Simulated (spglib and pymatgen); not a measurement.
Ca5P12Ir19: a form to analyse

```cif
data_Ca5Ir19P12
_chemical_formula_sum 'Ca5 P12 Ir19'
_space_group_name_H-M_alt 'P-62m'
_space_group_IT_number 189
_space_group_name_Hall 'P -6 -2'
_cell_length_a 12.60658
_cell_length_b 12.60658
_cell_length_c 3.97563
_cell_angle_alpha 90.000
_cell_angle_beta 90.000
_cell_angle_gamma 120.000
loop_
_atom_site_label
_atom_site_type_symbol
_atom_site_symmetry_multiplicity
_atom_site_Wyckoff_symbol
_atom_site_fract_x
_atom_site_fract_y
_atom_site_fract_z
_atom_site_occupancy
Ca1 Ca 3 g 0.81760 0.81760 0.50000 1
Ca2 Ca 2 c 0.33333 0.66667 0.00000 1
P1 P 6 k 0.31090 0.48410 0.50000 1
P2 P 3 f 0.18050 0.18050 0.00000 1
P3 P 3 f 0.00000 0.35780 0.00000 1
Ir1 Ir 6 j 0.19760 0.37830 0.00000 1
Ir2 Ir 6 k 0.13080 0.49240 0.50000 1
Ir3 Ir 3 g 0.28640 0.28640 0.50000 1
Ir4 Ir 3 f 0.00000 0.53800 0.00000 1
Ir5 Ir 1 a 0.00000 0.00000 0.00000 1
```

**Question.** Which lines does a powder of this crystal give with Cu Kα radiation (λ = 1.54184 Å)?

**Answer.** Simulated powder pattern, Cu Kα, λ = 1.54184 Å (kinematic, ideal powder, no thermal factors, no anomalous dispersion; the 30 strongest lines at most, above 1 %, up to 2θ = 90°):

| 2θ (°) | d (Å) | I/Imax (%) | hkl |
|---|---|---|---|
| 8.10 | 10.918 | 9.6 | (1 0 -1 0) |
| 14.05 | 6.303 | 21 | (1 1 -2 0) |
| 21.53 | 4.126 | 20 | (2 1 -3 0) |
| 28.32 | 3.152 | 18 | (2 2 -4 0) |
| 31.24 | 2.863 | 25 | (2 1 -3 1) |
| 36.38 | 2.470 | 100 | (2 2 -4 1) |
| 37.33 | 2.409 | 15 | (3 1 -4 1) |
| 43.05 | 2.101 | 4.2 | (3 3 -6 0) |
| 44.33 | 2.044 | 12 | (4 1 -5 1) |
| 45.64 | 1.988 | 22 | (0002) |
| 46.30 | 1.961 | 13 | (5 1 -6 0) |
| 47.51 | 1.914 | 24 | (5 0 -5 1) |
| 50.13 | 1.820 | 12 | (6 0 -6 0) |
| 50.87 | 1.795 | 15 | (4 3 -7 0) |
| 51.00 | 1.791 | 4.4 | (2 1 -3 2) |
| 52.00 | 1.759 | 4.7 | (5 1 -6 1) |
| 54.58 | 1.681 | 6.4 | (2 2 -4 2) |
| 67.04 | 1.396 | 8.6 | (5 1 -6 2) |
| 69.12 | 1.359 | 5.7 | (7 1 -8 1) |
| 70.11 | 1.342 | 9.2 | (6 0 -6 2) |
| 70.62 | 1.334 | 3.8 | (7 2 -9 0) |
| 70.72 | 1.332 | 12 | (4 3 -7 2) |
| 75.13 | 1.265 | 8.2 | (7 2 -9 1) |
| 78.26 | 1.222 | 11 | (2 2 -4 3) |
| 78.65 | 1.217 | 5.1 | (8 1 -9 1) |
| 80.39 | 1.194 | 4.9 | (6 4 -10 1) |
| 82.13 | 1.174 | 5.7 | (7 3 -10 1) |
| 85.76 | 1.133 | 4.7 | (5 0 -5 3) |
| 88.22 | 1.108 | 4.5 | (7 2 -9 2) |
| 89.01 | 1.100 | 5.2 | (6 5 -11 1)+(9 1 -10 1) |

Coordinates from mp-18360 of the Materials Project (computed, not measured). By spglib and pymatgen, symprec 0.01 Å.
